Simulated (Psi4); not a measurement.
H₈Al₂N₂O₄, singlet, at a GFN2-xTB geometry (such geometries of metal compounds can be far from the true shape); BLYP/STO-3G in Psi4.

Input for Psi4:
```
memory 2 GB

molecule {
0 1
Al    1.36196461   -0.00488473   -0.04198083
Al   -1.36693823   -0.00850440    0.01731256
N    -0.00283699    1.39119587    0.06100261
H    -0.02111642    2.04014381   -0.71748061
H     0.01536979    1.94741245    0.90823164
O     2.16104546   -0.06305349    1.39669548
H     2.59543905   -0.08984702    2.23184047
O     2.07246504    0.05678424   -1.52625376
H     2.43670634    0.09310280   -2.39395868
N    -0.00159505   -1.40587905   -0.05910279
H    -0.01806094   -1.98486563   -0.89104768
H     0.01563165   -2.03369887    0.73660475
O    -2.10070110   -0.07433197    1.49004534
H    -2.50307749   -0.11118945    2.34069957
O    -2.14406556    0.05650721   -1.43308590
H    -2.54077975    0.10535261   -2.28581385
}

set {
  basis sto-3g
  scf_type pk
  puream true
  d_convergence 1e-8
  dft_radial_points 99
  dft_spherical_points 590
}

energy('blyp')
print_variables()
```

Predict the main parts of the log of this Psi4 run.


```
   => Loading Basis Set <=

    Name: STO-3G
    Role: ORBITAL
    Keyword: BASIS

         ---------------------------------------------------------
                                   SCF
               by Justin Turney, Rob Parrish, Andy Simmonett
                          and Daniel G. A. Smith
                              RKS Reference
         ---------------------------------------------------------

  ==> Geometry <==

    Molecular point group: c1
    Full point group: C1

    Geometry (in Angstrom), charge = 0, multiplicity = 1:

       Center              X                  Y                   Z               Mass
    ------------   -----------------  -----------------  -----------------  -----------------
         AL           1.364538072735     0.001518057175    -0.029827994808    26.981538530000
         AL          -1.364364767265    -0.002101612825     0.029465395192    26.981538530000
         N           -0.000263527265     1.397598657175     0.073155445192    14.003074004430
         H           -0.018542957265     2.046546597175    -0.705327774808     1.007825032230
         H            0.017943252735     1.953815237175     0.920384475192     1.007825032230
         O            2.163618922735    -0.056650702825     1.408848315192    15.994914619570
         H            2.598012512735    -0.083444232825     2.243993305192     1.007825032230
         O            2.075038502735     0.063187027175    -1.514100924808    15.994914619570
         H            2.439279802735     0.099505587175    -2.381805844808     1.007825032230
         N            0.000978412735    -1.399476262825    -0.046949954808    14.003074004430
         H           -0.015487477265    -1.978462842825    -0.878894844808     1.007825032230
         H            0.018205112735    -2.027296082825     0.748757585192     1.007825032230
         O           -2.098127637265    -0.067929182825     1.502198175192    15.994914619570
         H           -2.500504027265    -0.104786662825     2.352852405192     1.007825032230
         O           -2.141492097265     0.062909997175    -1.420933064808    15.994914619570
         H           -2.538206287265     0.111755397175    -2.273661014808     1.007825032230

  Running in c1 symmetry.

  Rotational constants: A =      0.07255  B =      0.03478  C =      0.02932 [cm^-1]
  Rotational constants: A =   2175.11960  B =   1042.55864  C =    878.95866 [MHz]
  Nuclear repulsion =  583.933142091124978

  Charge       = 0
[...]
   @RKS iter   5:  -888.48669318407383   -8.66681e-04   6.57682e-05 DIIS
   @RKS iter   6:  -888.48670480045337   -1.16164e-05   1.06377e-05 DIIS
   @RKS iter   7:  -888.48670504354209   -2.43089e-07   1.29528e-06 DIIS
   @RKS iter   8:  -888.48670504667189   -3.12980e-09   4.69472e-07 DIIS
   @RKS iter   9:  -888.48670504714130   -4.69413e-10   2.65172e-08 DIIS
   @RKS iter  10:  -888.48670504714300   -1.70530e-12   7.26468e-09 DIIS
  Energy and wave function converged.

  ==> Post-Iterations <==

   Electrons on quadrature grid:
      Ntotal   =   79.9999999783 ; deviation = -2.170e-08

    Orbital Energies [Eh]
    ---------------------

    Doubly Occupied:

[...]
      40A      0.009231

    Virtual:

[...]
      56A      0.690890

    Final Occupation by Irrep:
              A
    DOCC [    40 ]
    NA   [    40 ]
    NB   [    40 ]

  @RKS Final Energy:  -888.48670504714300

   => Energetics <=

    Nuclear Repulsion Energy =            583.9331420911249779
    One-Electron Energy =               -2404.2857628964711694
    Two-Electron Energy =                1021.1695293521254371
    DFT Exchange-Correlation Energy =     -89.3036135939221083
    Empirical Dispersion Energy =           0.0000000000000000
    VV10 Nonlocal Energy =                  0.0000000000000000
    Total Energy =                       -888.4867050471430048

Computation Completed

Properties will be evaluated at   0.000000,   0.000000,   0.000000 [a0]

Properties computed using the SCF density matrix

 Multipole Moments:

 ------------------------------------------------------------------------------------
     Multipole            Electronic (a.u.)      Nuclear  (a.u.)        Total (a.u.)
 ------------------------------------------------------------------------------------

 L = 1.  Multiply by 2.5417464519 to convert [e a0] to [Debye]
 Dipole X            :          0.0006026            0.0004887            0.0010913
 Dipole Y            :         -0.0092672            0.0170843            0.0078171
 Dipole Z            :         -0.0226415            0.0247988            0.0021572
 Magnitude           :                                                    0.0081824

 ------------------------------------------------------------------------------------

  Variable Map:
  ----------------------------------------------------------------------------
[...]
  Array Variable Map:
  ----------------------------------------------------------------------------
[...]
[...]
```
